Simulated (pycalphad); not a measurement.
CALPHAD calculation (pycalphad, COST 507 light-alloy database (1999)), 1 atm. No gas phase is included, though pure Zn would boil below 1177 °C. The data set is of 1999 and partly superseded. Kinetics are ignored, which matters at the lower temperatures.

Molar enthalpy of Cu-8.11Zn (at.%) in equilibrium (SER reference):

| T (°C) | H (kJ/mol) | phases |
|---|---|---|
| 1177 | 42.82 | liquid |
| 1127 | 41.25 | liquid |
| 1077 | 39.68 | liquid |
| 1027 | 25.46 | fcc |
| 977 | 23.97 | fcc |
| 927 | 22.50 | fcc |
| 877 | 21.03 | fcc |
| 827 | 19.57 | fcc |
| 777 | 18.11 | fcc |
| 727 | 16.67 | fcc |
| 677 | 15.24 | fcc |
| 627 | 13.81 | fcc |
| 577 | 12.40 | fcc |
| 527 | 10.99 | fcc |
| 477 | 9.60 | fcc |
| 427 | 8.22 | fcc |
| 377 | 6.86 | fcc |
| 327 | 5.51 | fcc |
| 277 | 4.17 | fcc |
| 227 | 2.85 | fcc |
| 177 | 1.55 | fcc |
| 127 | 0.26 | fcc |
| 77 | -1.01 | fcc |

Cooling from 1077 °C to 1027 °C, across the freezing range, releases 14.2 kJ/mol, or 223 J/g. The slope is 31 J/(mol K) in the liquid and 30 J/(mol K) just below the solidus, where it includes any heat of precipitation. Liquidus 1054 °C, solidus 1043 °C. Changes were sought between steps of 50 K, so a narrower field can be missed.
